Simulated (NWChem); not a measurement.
Isomers of C4H3FOS, each optimised at PBE0/def2-SVP with NWChem, gas phase unless a solvent is named. Flexible species stand in one conformer each, which need not be the lowest.  Relative energies count from the lowest isomer at each level and are electronic, without zero-point energy, on those geometries.

A: o1ccc(S)c1F
B: Oc1cc(F)cs1
C: c1sc(c(O)c1)F
D: Fc1cocc1S

```tsv
quantity	A	B	C	D
relative energy, PBE0/def2-SVP (kcal/mol)	4.4	0.0	3.1	9.6
relative energy, PBE/def2-SVP (kcal/mol)	5.1	0.0	2.9	9.2
relative energy, B3LYP/def2-SVP (kcal/mol)	3.7	0.0	2.9	8.1
orbital gap (eV), PBE0/def2-SVP	6.97	6.24	6.03	6.53
SMD solvation free energy in water, PBE0/def2-SVP (kcal/mol)	0.3	-4.1	-3.2	-0.7
```
